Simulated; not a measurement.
A geometry relaxed with B3LYP-D3(BJ)/def2-TZVP, charge 0, multiplicity 1:

```xyz
13

C      1.8667     0.3348    -0.0921
C      0.7359    -0.6119     0.3049
C     -0.6071    -0.0614     0.0483
C     -1.3793     0.8818    -0.3717
C     -2.0809    -0.3438     0.1523
H      1.7986     1.2732     0.4603
H      2.8405    -0.1118     0.1145
H      1.8192     0.5703    -1.1564
H      0.8269    -1.5648    -0.2286
H      0.8064    -0.8709     1.3674
H     -1.5119     1.8595    -0.7983
H     -2.5467    -1.0411    -0.5445
H     -2.5682    -0.3139     1.1273
```

Problem. Write the SMILES and the bond lengths and angles.

Solution. `CCC1=CC1`
Bond lengths (Å): C1–C2 1.527, C1–H6 1.091, C1–H7 1.091, C1–H8 1.091, C2–C3 1.474, C2–H9 1.096, C2–H10 1.096, C3–C4 1.289, C3–C5 1.504, C4–C5 1.506, C4–H11 1.075, C5–H12 1.090, C5–H13 1.090. Angles (°): C2–C1–H6 110.8, C2–C1–H7 111.0, C2–C1–H8 110.8, H6–C1–H7 108.2, H6–C1–H8 107.8, H7–C1–H8 108.2, C1–C2–C3 113.4, C1–C2–H9 110.5, C1–C2–H10 110.5, C3–C2–H9 108.4, C3–C2–H10 108.4, H9–C2–H10 105.1, C2–C3–C4 151.1, C2–C3–C5 144.2, C4–C3–C5 64.7, C3–C4–C5 64.6, C3–C4–H11 150.3, C5–C4–H11 145.2, C3–C5–C4 50.7, C3–C5–H12 119.6, C3–C5–H13 119.6, C4–C5–H12 119.8, C4–C5–H13 119.8, H12–C5–H13 113.5.
